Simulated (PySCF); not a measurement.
Gas-phase reaction: 2 GeH2F2 + 2 ClF → 2 GeHF3 + H2 + Cl2

Computed with PySCF (xtb for GFN2) and rigid-rotor harmonic-oscillator thermochemistry at 1 bar. † marks an energy on the PBE0/def2-TZVP geometry and frequencies; other levels use their own. MP2 and CCSD(T) freeze the core. All species are closed-shell singlets. Ge: all electrons, no relativistic terms. GeH2F2, GeHF3: computed as isolated molecules; such fragments, hydroxides, amides, oligomers or adducts are transient or little studied in the gas. MP2 isn't extrapolated to the basis-set limit; its ΔH°(298 K) is -575.2 kJ in def2-SVP and -585.1 kJ in def2-TZVPP. CCSD(T) isn't extrapolated to the basis-set limit; its ΔH°(298 K) is -544.5 kJ in def2-SVP and -553.8 kJ in def2-TZVPP. The harmonic model lacks anharmonicity and excited electronic states, which grow with temperature; levels with a mode under 35 cm⁻¹ are left out.

ΔH° and ΔS° at 298 K: CCSD(T)/def2-TZVPP† -554 kJ, -47 J/K; GFN2-xTB -387 kJ, -37 J/K; MP2/def2-SVP† -575 kJ, -47 J/K; MP2/def2-TZVPP† -585 kJ, -47 J/K; PBE0/def2-SVP† -532 kJ, -47 J/K.

Question: With the heat capacities included, give log10 K (1 bar) at 1000, 1200, 1600, 2000, 2500 K from CCSD(T)/def2-TZVPP†, GFN2-xTB, MP2/def2-SVP†, MP2/def2-TZVPP†, PBE0/def2-SVP†.

Answer: 
```json
[
 {"T (K)": "1000", "CCSD(T)/def2-TZVPP†": "26.9", "GFN2-xTB": "18.7", "MP2/def2-SVP†": "28.0", "MP2/def2-TZVPP†": "28.5", "PBE0/def2-SVP†": "25.7"},
 {"T (K)": "1200", "CCSD(T)/def2-TZVPP†": "22.1", "GFN2-xTB": "15.4", "MP2/def2-SVP†": "23.0", "MP2/def2-TZVPP†": "23.5", "PBE0/def2-SVP†": "21.2"},
 {"T (K)": "1600", "CCSD(T)/def2-TZVPP†": "16.2", "GFN2-xTB": "11.3", "MP2/def2-SVP†": "16.9", "MP2/def2-TZVPP†": "17.2", "PBE0/def2-SVP†": "15.5"},
 {"T (K)": "2000", "CCSD(T)/def2-TZVPP†": "12.6", "GFN2-xTB": "8.8", "MP2/def2-SVP†": "13.2", "MP2/def2-TZVPP†": "13.4", "PBE0/def2-SVP†": "12.0"},
 {"T (K)": "2500", "CCSD(T)/def2-TZVPP†": "9.8", "GFN2-xTB": "6.8", "MP2/def2-SVP†": "10.2", "MP2/def2-TZVPP†": "10.4", "PBE0/def2-SVP†": "9.3"}
]
```
